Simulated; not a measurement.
Molecule: C₄H₅FO, net charge 0, singlet state. SMILES: FC1=CCOC1
Structure (B3LYP-D3(BJ)/def2-TZVP minimum search):
```
C
C 1 1.3194
F 1 1.3372 2 127.76
H 2 1.0784 1 127.20 3 0.00
C 1 1.4945 2 112.67 4 -180.00
H 5 1.0970 1 112.10 2 -119.16
H 5 1.0970 6 108.01 1 123.99
O 5 1.4224 6 110.58 7 121.13
C 8 1.4397 5 110.58 6 120.21
H 9 1.0961 8 109.05 5 -121.26
H 9 1.0961 10 107.80 8 118.26
```

Computed values are from the program. Correlated levels leave the core frozen unless marked. Open shells are spin-unrestricted. No spin-orbit coupling. No relativistic terms. CBS(X,Y): correlation extrapolated as X^-3; Hartree-Fock from the larger set. The bracket is a focal-point correction in the basis named.

The atomisation energy De is 1122.5 kcal/mol at RI-MP2/CBS(cc-pVTZ,cc-pVQZ)+[CCSD(T)-MP2]/cc-pVTZ. The total energy is -330.1243 Eh at RI-MP2/CBS(cc-pVTZ,cc-pVQZ)+[CCSD(T)-MP2]/cc-pVTZ and the dipole moment is 0.97 D at CCSD(T)/aug-cc-pVDZ. The T1 diagnostic is 0.011 at CCSD/cc-pVTZ.
